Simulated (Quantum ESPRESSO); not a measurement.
# S on fcc sites of Pt(111), stepped through the coverage, part 3 of 9

Wanted: a table for S on fcc sites of Pt(111) against the coverage, and what can be fitted to it.

Quantum ESPRESSO 7.5; plane-wave DFT, PBE, GBRV ultrasoft pseudopotentials.

So far. Step 2 (Relaxing cell and ions of the reference):  The last row is no step: it is a fresh SCF in the final cell with a new plane-wave basis, -1 meV from the row before.

### Step 5. Relaxing the ions, 0 ML

What the set-up leaves free in this member is relaxed.

System of this step: Pt(111), 3 layers, 1 sites a cell. The cell holds 3 atoms: 3 Pt. Cell: a = 2.804 Å, b = 2.804 Å, c = 18.742 Å, α = 90.0°, β = 90.0°, γ = 60.0°. It derives from Pt. Vacuum lies along c.

m0.relax.in reads:

```
&control
  prefix = 'm0.relax'
  outdir = './out'
  pseudo_dir = './pseudo'
  nstep = 70
  forc_conv_thr = 0.0015
  calculation = 'relax'
/
&system
  ibrav = 0
  nat = 3
  ntyp = 1
  ecutwfc = 40
  ecutrho = 200
  occupations = 'smearing'
  smearing = 'mv'
  degauss = 0.02
/
&electrons
  conv_thr = 1e-07
  mixing_beta = 0.3
  electron_maxstep = 120
  mixing_mode = 'local-TF'
/
&ions
/
ATOMIC_SPECIES
  Pt  195.0840  pt_pbe_v1.4.uspp.F.UPF
CELL_PARAMETERS angstrom
  2.80418559509881 0.00000000000000 0.00000000000000
  1.40209279754940 2.42849596228195 0.00000000000000
  0.00000000000000 0.00000000000000 18.74249197279848
ATOMIC_POSITIONS crystal
  Pt  0.333333333300 0.333333333300 0.377838659128
  Pt  0.666666666700 0.666666666700 0.500000000000 0 0 0
  Pt  0.000000000000 0.000000000000 0.622161340872
K_POINTS automatic
  9 9 1 0 0 0
```

On the command line:

```
$ OMP_NUM_THREADS=1 mpirun -n 16 pw.x -nk 4 -in m0.relax.in > m0.relax.out
```

The program printed:

```text
[banner, memory and clock lines left out]
Program PWSCF v.7.5 starts

          URL

     Message from routine setup:
     using ibrav=0 with symmetry is DISCOURAGED, use correct ibrav instead

     bravais-lattice index     =            0
     lattice parameter (alat)  =       5.2991  a.u.
     unit-cell volume          =     861.3270 (a.u.)^3
     number of atoms/cell      =            3
     number of atomic types    =            1
     number of electrons       =        48.00
     number of Kohn-Sham states=           29
     kinetic-energy cutoff     =      40.0000  Ry
     charge density cutoff     =     200.0000  Ry
     scf convergence threshold =      1.0E-07
     mixing beta               =       0.3000
     number of iterations used =            8  local-TF  mixing
     energy convergence thresh.=      1.0E-04
     force convergence thresh. =      1.5E-03
     Exchange-correlation=  SLA  PW   PBX  PBC
                           (   1   4   3   4   0   0   0)
     nstep                     =           70

     celldm(1)=   5.299143  celldm(2)=   0.000000  celldm(3)=   0.000000
     celldm(4)=   0.000000  celldm(5)=   0.000000  celldm(6)=   0.000000

     crystal axes: (cart. coord. in units of alat)
               a(1) = (   1.000000   0.000000   0.000000 )
               a(2) = (   0.500000   0.866025   0.000000 )
               a(3) = (   0.000000   0.000000   6.683756 )

     reciprocal axes: (cart. coord. in units 2 pi/alat)
               b(1) = (  1.000000 -0.577350  0.000000 )
               b(2) = (  0.000000  1.154701  0.000000 )
               b(3) = (  0.000000  0.000000  0.149616 )

     PseudoPot. # 1 for Pt read from file:
     ./pseudo/pt_pbe_v1.4.uspp.F.UPF
     Pseudo is Ultrasoft + core correction, Zval = 16.0
     Generated by new atomic code, or converted to UPF format
     Using radial grid of  985 points,  6 beta functions with:
                l(1) =   0
                l(2) =   0
                l(3) =   1
                l(4) =   1
                l(5) =   2
                l(6) =   2
     Q(r) pseudized with  8 coefficients,  rinner =    1.300   1.300   1.300
                                                       1.300   1.300

     atomic species   valence    mass     pseudopotential
     Pt               16.00   195.08400     Pt( 1.00)

     12 Sym. Ops., with inversion, found ( 6 have fractional translation)

   Cartesian axes

     site n.     atom                  positions (alat units)
         1        Pt     tau(   1) = (   0.5000000   0.2886751   2.5253814  )
         2        Pt     tau(   2) = (   1.0000000   0.5773503   3.3418779  )
         3        Pt     tau(   3) = (   0.0000000   0.0000000   4.1583745  )

     number of k points=    12  Marzari-Vanderbilt smearing, width (Ry)=  0.0200
                       cart. coord. in units 2pi/alat
        k(    1) = (   0.0000000   0.0000000   0.0000000), wk =   0.0246914
        k(    2) = (   0.0000000   0.1283001   0.0000000), wk =   0.1481481
        k(    3) = (   0.0000000   0.2566001   0.0000000), wk =   0.1481481
        k(    4) = (   0.0000000   0.3849002   0.0000000), wk =   0.1481481
        k(    5) = (   0.0000000   0.5132002   0.0000000), wk =   0.1481481
        k(    6) = (   0.1111111   0.1924501   0.0000000), wk =   0.1481481
        k(    7) = (   0.1111111   0.3207501   0.0000000), wk =   0.2962963
        k(    8) = (   0.1111111   0.4490502   0.0000000), wk =   0.2962963
        k(    9) = (   0.1111111  -0.5773503   0.0000000), wk =   0.1481481
        k(   10) = (   0.2222222   0.3849002   0.0000000), wk =   0.1481481
        k(   11) = (   0.2222222  -0.6415003   0.0000000), wk =   0.2962963
        k(   12) = (   0.3333333  -0.5773503   0.0000000), wk =   0.0493827

     Dense  grid:    41073 G-vectors     FFT dimensions: (  24,  24, 160)

     Smooth grid:    29555 G-vectors     FFT dimensions: (  24,  24, 144)

     Initial potential from superposition of free atoms

     starting charge      46.5000, renormalised to      48.0000

     negative rho (up, down):  5.597E-01 0.000E+00
     Starting wfcs are   36 randomized atomic wfcs

     per-process dynamical memory:    14.1 Mb

     Self-consistent Calculation

     iteration #  1     ecut=    40.00 Ry     beta= 0.30
     Davidson diagonalization with overlap
     ethr =  1.00E-02,  avg # of iterations =  5.5

     negative rho (up, down):  5.373E-01 0.000E+00

     total energy              =    -632.34619860 Ry
     estimated scf accuracy    <       5.87123701 Ry

     iteration #  2     ecut=    40.00 Ry     beta= 0.30
     Davidson diagonalization with overlap
     ethr =  1.00E-02,  avg # of iterations =  1.0

     negative rho (up, down):  5.201E-01 0.000E+00

     total energy              =    -631.82767706 Ry
     estimated scf accuracy    <       1.99848961 Ry

     iteration #  3     ecut=    40.00 Ry     beta= 0.30
     Davidson diagonalization with overlap
     ethr =  4.16E-03,  avg # of iterations =  2.1

     negative rho (up, down):  5.246E-01 0.000E+00

     total energy              =    -631.97843882 Ry
     estimated scf accuracy    <       0.10797837 Ry

     iteration #  4     ecut=    40.00 Ry     beta= 0.30
     Davidson diagonalization with overlap
     ethr =  2.25E-04,  avg # of iterations =  3.9

     negative rho (up, down):  5.327E-01 0.000E+00

     total energy              =    -631.99166368 Ry
     estimated scf accuracy    <       0.01132092 Ry

     iteration #  5     ecut=    40.00 Ry     beta= 0.30
     Davidson diagonalization with overlap
     ethr =  2.36E-05,  avg # of iterations =  4.2

     negative rho (up, down):  5.460E-01 0.000E+00

     total energy              =    -631.99091736 Ry
     estimated scf accuracy    <       0.00411596 Ry

     iteration #  6     ecut=    40.00 Ry     beta= 0.30
     Davidson diagonalization with overlap
     ethr =  8.57E-06,  avg # of iterations =  4.8

     negative rho (up, down):  5.441E-01 0.000E+00

     total energy              =    -631.99084893 Ry
     estimated scf accuracy    <       0.00235505 Ry

     iteration #  7     ecut=    40.00 Ry     beta= 0.30
     Davidson diagonalization with overlap
     ethr =  4.91E-06,  avg # of iterations =  2.2

     negative rho (up, down):  5.385E-01 0.000E+00

     total energy              =    -631.99032809 Ry
     estimated scf accuracy    <       0.00198268 Ry

     iteration #  8     ecut=    40.00 Ry     beta= 0.30
     Davidson diagonalization with overlap
     ethr =  4.13E-06,  avg # of iterations =  3.9

     negative rho (up, down):  5.393E-01 0.000E+00

[...]
total energy              =    -631.98885891 Ry
     estimated scf accuracy    <       0.00001970 Ry

     iteration #  3     ecut=    40.00 Ry     beta= 0.30
     Davidson diagonalization with overlap
     ethr =  4.11E-08,  avg # of iterations =  1.0

     negative rho (up, down):  5.155E-01 0.000E+00

     total energy              =    -631.98885880 Ry
     estimated scf accuracy    <       0.00000277 Ry

     iteration #  4     ecut=    40.00 Ry     beta= 0.30
     Davidson diagonalization with overlap
     ethr =  5.77E-09,  avg # of iterations =  2.0

     negative rho (up, down):  5.155E-01 0.000E+00

     total energy              =    -631.98885905 Ry
     estimated scf accuracy    <       0.00000032 Ry

     iteration #  5     ecut=    40.00 Ry     beta= 0.30
     Davidson diagonalization with overlap
     ethr =  6.62E-10,  avg # of iterations =  1.2

     negative rho (up, down):  5.155E-01 0.000E+00

     total energy              =    -631.98885903 Ry
     estimated scf accuracy    <       0.00000016 Ry

     iteration #  6     ecut=    40.00 Ry     beta= 0.30
     Davidson diagonalization with overlap
     ethr =  3.36E-10,  avg # of iterations =  1.7

     negative rho (up, down):  5.155E-01 0.000E+00

     total energy              =    -631.98885902 Ry
     estimated scf accuracy    <       0.00000005 Ry

     iteration #  7     ecut=    40.00 Ry     beta= 0.30
     Davidson diagonalization with overlap
     ethr =  9.62E-11,  avg # of iterations =  1.8

     negative rho (up, down):  5.155E-01 0.000E+00

     total energy              =    -631.98885903 Ry
     estimated scf accuracy    <       0.00000002 Ry

     iteration #  8     ecut=    40.00 Ry     beta= 0.30
     Davidson diagonalization with overlap
     ethr =  3.55E-11,  avg # of iterations =  2.0

     negative rho (up, down):  5.154E-01 0.000E+00

     total energy              =    -631.98885904 Ry
     estimated scf accuracy    <          2.9E-09 Ry

     iteration #  9     ecut=    40.00 Ry     beta= 0.30
     Davidson diagonalization with overlap
     ethr =  6.07E-12,  avg # of iterations =  2.1

     negative rho (up, down):  5.154E-01 0.000E+00

     End of self-consistent calculation

          k = 0.0000 0.0000 0.0000 (  3731 PWs)   bands (ev):

   -48.5000 -48.3002 -48.3002 -47.8889 -47.8889 -47.8877 -47.8877 -47.7996
   -47.7681  -4.6885  -2.9143  -2.4514   0.7348   0.8271   0.8271   1.1743
     1.1947   1.1947   1.4280   1.4280   2.8497   2.8497   3.5264   3.5264
     3.5289   4.1887   4.1887   5.1043   9.2379

          k = 0.0000 0.1283 0.0000 (  3695 PWs)   bands (ev):

   -48.4936 -48.3390 -48.3097 -47.9255 -47.9247 -47.8981 -47.8967 -47.7934
   -47.7665  -4.2727  -2.4996  -2.0604   0.4715   0.6763   0.7946   1.1213
     1.2909   1.3791   1.4129   1.7354   2.4807   2.7375   2.8502   3.3539
     3.5176   4.2001   4.6029   6.4929   9.5351

          k = 0.0000 0.2566 0.0000 (  3707 PWs)   bands (ev):

   -48.4783 -48.4355 -48.3335 -48.0196 -48.0142 -47.9214 -47.9196 -47.7792
   -47.7625  -3.2111  -1.6397  -1.2435  -0.1207   0.1866   0.8460   1.0289
     1.4570   1.6395   1.8572   1.9747   2.4015   2.5834   2.8645   3.4593
     3.4912   4.2224   5.6548   8.3965  10.4086

          k = 0.0000 0.3849 0.0000 (  3665 PWs)   bands (ev):

   -48.5431 -48.4637 -48.3605 -48.1253 -48.1112 -47.9478 -47.9455 -47.7656
   -47.7566  -2.2602  -1.5384  -1.1574  -0.7275   0.3705   0.7916   1.3546
     1.5065   2.0559   2.4333   2.7786   3.1964   3.4625   3.7198   3.8247
     4.0274   4.2683   6.7404  10.2299  11.8300

          k = 0.0000 0.5132 0.0000 (  3684 PWs)   bands (ev):

   -48.6124 -48.4575 -48.3781 -48.1936 -48.1704 -47.9651 -47.9624 -47.7601
   -47.7499  -2.0735  -1.7637  -1.3232  -1.1194   0.2587   0.6404   1.3422
     1.8192   2.8634   2.8800   3.9722   4.0069   4.2806   4.6528   4.6879
     4.8070   5.7981   7.8778  10.0379  10.7760

          k = 0.1111 0.1925 0.0000 (  3695 PWs)   bands (ev):

   -48.4827 -48.4031 -48.3298 -47.9881 -47.9841 -47.9172 -47.9164 -47.7832
   -47.7637  -3.5144  -1.7953  -1.3918   0.0228   0.3592   0.5477   1.1282
     1.1323   1.6332   1.7257   2.2347   2.3396   2.4218   2.9103   3.0753
     3.7935   4.0278   5.4137   7.9070  10.1202

          k = 0.1111 0.3208 0.0000 (  3680 PWs)   bands (ev):

   -48.4971 -48.4675 -48.3634 -48.0803 -48.0699 -47.9496 -47.9484 -47.7690
   -47.7592  -2.3737  -1.2196  -0.8386  -0.1957  -0.0439   0.7081   0.9652
     1.0283   1.5220   1.8709   2.3619   2.7746   3.1669   3.6482   3.8235
     3.9805   4.1682   6.4410   9.7202  11.2676

          k = 0.1111 0.4491 0.0000 (  3672 PWs)   bands (ev):

   -48.5782 -48.4570 -48.3930 -48.1598 -48.1417 -47.9781 -47.9768 -47.7597
   -47.7528  -1.7895  -1.4256  -1.0977  -0.6541   0.2540   0.8028   0.9812
     1.5689   2.2309   2.5259   2.7186   3.2457   3.6596   4.0938   4.3536
     5.2445   5.7881   7.9528  11.0262  11.7364

          k = 0.1111-0.5774 0.0000 (  3680 PWs)   bands (ev):

   -48.6099 -48.4541 -48.4046 -48.1910 -48.1688 -47.9892 -47.9881 -47.7576
   -47.7488  -1.7671  -1.5628  -1.1955  -0.8320   0.2191   0.7198   1.0132
     1.8191   2.4836   2.8758   3.4056   3.8305   4.0564   4.0706   4.4460
     6.8372   7.6931   8.0019  10.0424  10.4083

          k = 0.2222 0.3849 0.0000 (  3679 PWs)   bands (ev):

   -48.5489 -48.4561 -48.4151 -48.1315 -48.1161 -47.9992 -47.9969 -47.7577
   -47.7555  -1.4050  -1.0626  -0.5641  -0.2375   0.3220   0.3534   0.9417
     1.1298   1.4901   1.5798   2.6514   2.6567   3.3505   4.0708   4.3837
     5.4239   5.9749   7.9984  11.4924  12.5260

          k = 0.2222-0.6415 0.0000 (  3655 PWs)   bands (ev):

   -48.5737 -48.4574 -48.4491 -48.1553 -48.1390 -48.0400 -48.0363 -47.7536
   -47.7500  -1.0925  -1.0574  -0.6905  -0.1435   0.1769   0.4851   1.1125
     1.4215   1.8961   2.0107   2.4728   3.0328   3.5943   4.0012   4.3515
     7.3486   8.4715   9.8208  10.3078  11.1251

          k = 0.3333-0.5774 0.0000 (  3648 PWs)   bands (ev):

   -48.5274 -48.5274 -48.4451 -48.1108 -48.1078 -48.1078 -48.0905 -47.7500
   -47.7500  -0.7103  -0.6136  -0.6136  -0.0396  -0.0396   0.9254   1.4092
     1.4092   1.4617   1.5011   2.6338   2.6338   3.8271   3.8271   3.9773
     9.1468   9.3266   9.3266  11.4479  11.4487

     the Fermi energy is     4.2037 ev

!    total energy              =    -631.98885903 Ry
     estimated scf accuracy    <          4.4E-10 Ry
     smearing contrib. (-TS)   =      -0.00059299 Ry
     internal energy E=F+TS    =    -631.98826604 Ry

     The total energy is F=E-TS. E is the sum of the following terms:
     one-electron contribution =   -3005.04067254 Ry
     hartree contribution      =    1514.68061413 Ry
     xc contribution           =    -170.46851355 Ry
     ewald contribution        =    1028.84030592 Ry

     convergence has been achieved in   9 iterations

     negative rho (up, down):  5.154E-01 0.000E+00

     Forces acting on atoms (cartesian axes, Ry/au):

     atom    1 type  1   force =     0.00000000   -0.00000000   -0.00120730
     atom    2 type  1   force =     0.00000000    0.00000000    0.00000000
     atom    3 type  1   force =     0.00000000    0.00000000    0.00120730

     Total force =     0.001707     Total SCF correction =     0.000032
     Energy error            =      1.2E-05 Ry
     Gradient error          =      1.2E-03 Ry/Bohr

     bfgs converged in   4 scf cycles and   3 bfgs steps
     (criteria: energy <  1.0E-04 Ry, force <  1.5E-03 Ry/Bohr)

     End of BFGS Geometry Optimization

     Final energy             =    -631.9888590339 Ry

     File ./out/m0.relax.bfgs deleted, as requested
Begin final coordinates

ATOMIC_POSITIONS (crystal)
Pt               0.3333333333        0.3333333333        0.3775828415
Pt               0.6666666667        0.6666666667        0.5000000000    0   0   0
Pt              -0.0000000000        0.0000000000        0.6224171585
End final coordinates

     XML data file, charge density, pseudopotentials, collected wavefunctions

                                        0.00s GPU  (     403 calls)
```

Run time: 11 s. Hardware: 16 MPI ranks of Arm Neoverse V1, shared host; peak memory 0.88 GiB; 2.7 min of CPU time.

No atom moved by 0.005 Å in the relaxation.

 On the free atoms the largest force ends at 0.031 eV/Å.

This step gave:

```
free energy  : -8598.6465 eV
Fermi energy : 4.204 eV
```

(Continued in part 4 of 9.)

[Logs are printed without paths, hosts, clocks, repeated set-up lines and the standing remarks that a program may print on its own settings, such as how far it seeks lower states.]

[Hosts, paths, dates, database ids (printed as entryN), source tags and the programs' standing remarks are cut or masked in the printed files.]

[Maps of the electrostatic potential energy from the unnamed code leave out the sawtooth potential of an applied field or a dipole correction, so their vacuum need not be flat; planar profiles and work functions include it.]
